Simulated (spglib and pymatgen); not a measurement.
Space group I4/mcm (No. 140); a = b = 6.005 Å, c = 11.328 Å, α = β = γ = 90.00°

```
atom  site  symmetry       x       y       z
----  ----  --------  ------  ------  ------
K       4a       422  0.0000  0.0000  0.2500
Au      4d      m.mm  0.0000  0.5000  0.0000
F      16l       ..m  0.1631  0.3369  0.1199
```

Task: List all atoms of the conventional cell.

Result: 24 atoms, in fractional coordinates:

```tsv
atom	x	y	z
K	0.0000	0.0000	0.2500
K	0.0000	0.0000	0.7500
K	0.5000	0.5000	0.2500
K	0.5000	0.5000	0.7500
Au	0.0000	0.5000	0.0000
Au	0.0000	0.5000	0.5000
Au	0.5000	0.0000	0.0000
Au	0.5000	0.0000	0.5000
F	0.1631	0.3369	0.1199
F	0.1631	0.3369	0.8801
F	0.1631	0.6631	0.3801
F	0.1631	0.6631	0.6199
F	0.3369	0.1631	0.3801
F	0.3369	0.1631	0.6199
F	0.3369	0.8369	0.1199
F	0.3369	0.8369	0.8801
F	0.6631	0.1631	0.1199
F	0.6631	0.1631	0.8801
F	0.6631	0.8369	0.3801
F	0.6631	0.8369	0.6199
F	0.8369	0.3369	0.3801
F	0.8369	0.3369	0.6199
F	0.8369	0.6631	0.1199
F	0.8369	0.6631	0.8801
```

Structure: Materials Project mp-5309, relaxed with DFT. By spglib and pymatgen, symprec 0.01 Å.
